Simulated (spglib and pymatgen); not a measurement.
# NdTlCd in P6₃/mmc

```cif
data_Cd2Nd2Tl2
_chemical_formula_sum 'Nd2 Tl2 Cd2'
_space_group_name_H-M_alt 'P63/mmc'
_space_group_IT_number 194
_space_group_name_Hall '-P 6c 2c'
_cell_length_a 4.94599
_cell_length_b 4.94599
_cell_length_c 7.62463
_cell_angle_alpha 90.000
_cell_angle_beta 90.000
_cell_angle_gamma 120.000
loop_
_atom_site_label
_atom_site_type_symbol
_atom_site_symmetry_multiplicity
_atom_site_Wyckoff_symbol
_atom_site_fract_x
_atom_site_fract_y
_atom_site_fract_z
_atom_site_occupancy
Nd1 Nd 2 a 0.00000 0.00000 0.00000 1
Tl1 Tl 2 d 0.66667 0.33333 0.25000 1
Cd1 Cd 2 c 0.33333 0.66667 0.25000 1
```

### Question
What layers does a cut along (110) meet, and what is the surface unit cell?

### Answer
Surface mesh 7.625 Å × 8.567 Å, angle 90.0°, area 65.32 Å². The stacking repeats (up to a lateral shift) every 2.473 Å. Layers (atoms within 0.1 Å grouped), per mesh:

| layer | height (Å) | atoms | gap to next (Å) |
|---|---|---|---|
| 1 | 0.00 | Cd2 Tl2 Nd2 | 2.47 |

The structure is the DFT-relaxed one (GGA, GGA+U or r2SCAN) of Materials Project entry mp-1018819. Worked out with spglib and pymatgen to 0.01 Å.
